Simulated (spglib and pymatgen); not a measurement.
Input:

```
CELL_PARAMETERS angstrom
      2.06825    -8.22291     0.00000
      2.06825     8.22291     0.00000
      0.00000     0.00000     4.11937
ATOMIC_POSITIONS crystal
  Tb 0.89018 0.10982 0.25000
  Tb 0.10982 0.89018 0.75000
  Co 0.68129 0.31871 0.25000
  Co 0.31871 0.68129 0.75000
  Ge 0.54498 0.45502 0.25000
  Ge 0.45502 0.54498 0.75000
  Ge 0.25051 0.74949 0.25000
  Ge 0.74949 0.25051 0.75000
```

Task: Determine the space group and list the independent atoms.

Result: Orthorhombic, point group mmm, Pearson symbol oS16; the primitive cell holds 8 atoms. Sites, in one of the equivalent choices of origin:

Space group Cmcm (No. 63); a = 4.136 Å, b = 16.446 Å, c = 4.119 Å, α = β = γ = 90.00°

```json
[
 {"atom": "Tb", "site": "4c", "symmetry": "m2m", "x": "0.0000", "y": "0.1098", "z": "0.7500"},
 {"atom": "Co", "site": "4c", "symmetry": "m2m", "x": "0.0000", "y": "0.6813", "z": "0.2500"},
 {"atom": "Ge", "site": "4c", "symmetry": "m2m", "x": "0.0000", "y": "0.5450", "z": "0.2500"},
 {"atom": "Ge", "site": "4c", "symmetry": "m2m", "x": "0.0000", "y": "0.2505", "z": "0.2500"}
]
```

Structure: Materials Project mp-1079936, relaxed with DFT. By spglib and pymatgen, symprec 0.01 Å.
